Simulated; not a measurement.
Dissociation curve of GaH, singlet.

Levels: CASSCF(4,5)/aug-cc-pVDZ; RCCSD = CCSD on RHF/aug-cc-pVDZ, cores with 3d frozen.

The active space was taken from AVAS on the full valence shells. The lowest solution found at each distance is kept, so the active orbitals can change their character along the curve. Natural occupation numbers of the active orbitals and the T1 diagnostic of RCCSD:

```tsv
R / Å	occupations	T1
1.24	1.99 1.88 0.06 0.06 0.01	0.011
1.35	1.99 1.88 0.06 0.06 0.01	0.011
1.44	1.98 1.89 0.06 0.06 0.02	0.011
1.50	1.98 1.89 0.05 0.05 0.02	0.011
1.56	1.98 1.89 0.05 0.05 0.02	0.012
1.62	1.98 1.89 0.05 0.05 0.02	0.012
1.68	1.98 1.89 0.05 0.05 0.03	0.012
1.74	1.97 1.89 0.05 0.05 0.03	0.012
1.79	1.97 1.90 0.05 0.05 0.03	0.012
1.82	1.97 1.90 0.05 0.05 0.03	0.013
1.95	1.96 1.90 0.05 0.05 0.04	0.014
2.06	1.96 1.90 0.05 0.05 0.05	0.015
2.26	1.94 1.89 0.07 0.04 0.04	0.020
2.51	1.93 1.88 0.11 0.04 0.04	0.029
2.78	1.92 1.84 0.15 0.04 0.04	0.044
3.00	1.92 1.79 0.20 0.04 0.04	0.060
3.33	1.92 1.70 0.30 0.04 0.04	0.092
3.65	1.93 1.58 0.42 0.04 0.04	0.132
```

The T1 diagnostic of CCSD on the restricted reference of RCCSD exceeds 0.045 at 3.00 to 6.65 Å.
